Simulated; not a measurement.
Input file for the program: R-wB97X-V/def2-TZVPPD on C3H8 (SMILES CCC). Files ending in .json are basis or fitting sets from the Basis Set Exchange.

Input for the program:
```yaml
crystal:
  periodic: [false, false, false]
  atoms:
    - {symbol: C, position_ang: [0.65053845, -0.83346924, 4.66507300]}
    - {symbol: C, position_ang: [0.16119509, -0.27492483, 3.33162168]}
    - {symbol: C, position_ang: [-0.68387285, 0.98550589, 3.49171209]}
    - {symbol: H, position_ang: [1.25284760, -1.73332848, 4.52664170]}
    - {symbol: H, position_ang: [1.26291134, -0.10025286, 5.19591506]}
    - {symbol: H, position_ang: [-0.19025802, -1.09100939, 5.31394287]}
    - {symbol: H, position_ang: [-0.42209212, -1.03916940, 2.80939381]}
    - {symbol: H, position_ang: [1.02204711, -0.05789211, 2.69218774]}
    - {symbol: H, position_ang: [-1.03147225, 1.36087228, 2.52770365]}
    - {symbol: H, position_ang: [-1.56412424, 0.79017889, 4.10910101]}
    - {symbol: H, position_ang: [-0.11248399, 1.78179509, 3.97517166]}
basis:
  gaussian:
    orbitals: def2-TZVPPD.json
hamiltonian:
  xc: {name: wB97X-V}
scf: {lower_state_search: off}
```

Q: Give the final energy of this run.

A: -119.1490 hartree.

Q: How many basis functions does it have, and what does it roughly cost on one machine?

A: 247 functions; roughly 7 core-seconds.
